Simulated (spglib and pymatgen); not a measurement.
```cif
data_Cl24Li4Rb8Tl4
_chemical_formula_sum 'Rb8 Li4 Tl4 Cl24'
_space_group_name_H-M_alt 'Fm-3m'
_space_group_IT_number 225
_space_group_name_Hall '-F 4 2 3'
_cell_length_a 10.45359
_cell_length_b 10.45359
_cell_length_c 10.45359
_cell_angle_alpha 90.000
_cell_angle_beta 90.000
_cell_angle_gamma 90.000
loop_
_atom_site_label
_atom_site_type_symbol
_atom_site_symmetry_multiplicity
_atom_site_Wyckoff_symbol
_atom_site_fract_x
_atom_site_fract_y
_atom_site_fract_z
_atom_site_occupancy
Rb1 Rb 8 c 0.25000 0.25000 0.25000 1
Li1 Li 4 b 0.50000 0.50000 0.50000 1
Tl1 Tl 4 a 0.00000 0.00000 0.00000 1
Cl1 Cl 24 e 0.00000 0.00000 0.25093 1
```

**Question.** Treat the ions as point charges Rb +1, Li +1, Tl +3, Cl -1: what are the Madelung potentials and the lattice sum per formula unit?

**Answer.** Ewald energy -72.82 eV per Rb2LiTlCl6 (-7026 kJ/mol). Potentials: Rb (8c) -7.42 V, Li (4b) -12.33 V, Tl (4a) -21.77 V, Cl (24e) 8.86 V (zero of potential: the cell average). This is the point-charge term alone, without repulsion, polarisation or covalency.

The structure is the DFT-relaxed one (GGA, GGA+U or r2SCAN) of Materials Project entry mp-989579. By spglib and pymatgen, symprec 0.01 Å.
